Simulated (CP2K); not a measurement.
Troubleshooting CP2K: a failed run on RbGeCl3 (Pna2_1, 20 atoms in the cell). The aim is a self-consistent single point with DFT LDA (Pade form), GPW, DZVP-MOLOPT-SR-GTH basis, GTH-PADE potentials (GTH_POTENTIALS).

Cell that was meant: a = 7.9898 Å, b = 7.2995 Å, c = 10.8444 Å, α = 90.00°, β = 90.00°, γ = 90.00°.

Part of the input:

```
    &SCF
      SCF_GUESS ATOMIC
      EPS_SCF 1E-7
      MAX_SCF 5
      ADDED_MOS 22
      &DIAGONALIZATION
        ALGORITHM STANDARD
```

Output, abridged:

```
 SCF WAVEFUNCTION OPTIMIZATION

  Step     Update method      Time    Convergence         Total energy    Change
     1 NoMix/Diag. 0.20E+00      -     2.01786379      -292.7571178148 -2.93E+02
     2 Broy./Diag. 0.20E+00      -     0.01524472      -290.5116263879  2.25E+00
     3 Broy./Diag. 0.20E+00      -     0.09096419      -291.9455605253 -1.43E+00
     4 Broy./Diag. 0.20E+00      -     0.00388697      -293.9697774992 -2.02E+00
     5 Broy./Diag. 0.20E+00      -     0.01318662      -293.4118390200  5.58E-01
  Leaving inner SCF loop after reaching     5 steps.

  Overlap energy of the core charge distribution:               0.00000000299211
  Self energy of the core charge distribution:               -624.52665513598959
  Core Hamiltonian energy:                                    140.29599038258146
   [... lines left out ...]
  Fermi energy:                                                 0.10415594567678
  Total energy:                                              -293.41183901999170
   [... lines left out ...]
 * [ABORT]                                                                     *
 *  \___/     SCF run NOT converged. To continue the calculation regardless,   *
 *    |             please set the keyword IGNORE_CONVERGENCE_FAILURE.         *
 *  O/|                                                                        *
 * /| |                                                                        *
 * / \                                                            qs_scf.F:702 *
 *******************************************************************************

 ===== Routine Calling Stack =====

            4 scf_env_do_scf
            3 qs_energies
            2 qs_forces
            1 CP2K
Abort(1) on node 0 (rank 0 in comm 0): application called MPI_Abort(MPI_COMM_WORLD, 1) - process 0
```

Find the mistake and give the fix.

The fault is an iteration limit that is too low. The loop is cut before its threshold is met, so whatever is printed at the end is not self-consistent. To fix it, raise the limit, or leave it to the default. The run ended unconverged after 5 iterations.

An input that runs soundly differs in these lines (not the only fix; some lines may just follow from the change or write a value another way):
```diff
-      MAX_SCF 5
+      MAX_SCF 100
```

With that input, the run converged in 28 iterations: free energy E − TS -7975.3876 eV; top of the valence band (on the code's own zero) 1.09 eV; gap on the k-point mesh 2.56 eV; pressure -1.79 GPa; largest force (vector length) 0.055 eV/Å (DFT LDA (Pade form), GPW, DZVP-MOLOPT-SR-GTH basis, GTH-PADE potentials (GTH_POTENTIALS)).

On the sound input: the starting cell comes from a database of computed structures (which also holds hypothetical and non-ambient phases and stackings), without a prior relaxation at this level. Values carry the incompleteness of an atom-centred basis.
